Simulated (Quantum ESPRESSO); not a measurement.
```
AlK2TlF6
1.0
    0.00000     4.47618     4.47618
    4.47618     0.00000     4.47618
    4.47618     4.47618     0.00000
K Al Tl F
2 1 1 6
Direct
  0.75000   0.75000   0.75000
  0.25000   0.25000   0.25000
  0.00000   0.00000   0.00000
  0.50000   0.50000   0.50000
  0.79485   0.20515   0.20515
  0.20515   0.79485   0.79485
  0.20515   0.79485   0.20515
  0.79485   0.20515   0.79485
  0.20515   0.20515   0.79485
  0.79485   0.79485   0.20515
```
The geometry is a computed Materials Project entry, not a measured one. It is K2AlTlF6 in Fm-3m; whether this form has been observed was not checked. Stability against distortions was not tested.

A lattice sum over point charges, one formal value an element (K +1, Al +3, Tl +1, F -1), with no Sternheimer factor, costs far less than a self-consistent run. Taken along the main axis of each site's self-consistent tensor, it gives:

| site | V along that axis, point charges (a.u.) |
|---|---|
| F (atoms 5, 6, 7, 8, 9, 10) | 0.121 |

### Question
How do the values of PBE PAW (JTH datasets; density from pw.x of a modified build of Quantum ESPRESSO, gradients reconstructed from it by a script) compare?

### Answer
| site | Vzz, PAW (a.u.) | PAW over point charges |
|---|---|---|
| F | 0.666 | 5.5 |
  Cores are frozen. Against all-electron runs on small test molecules, this scheme's |Vzz| missed by −6 to +4 % (−29 % in KF) on F.
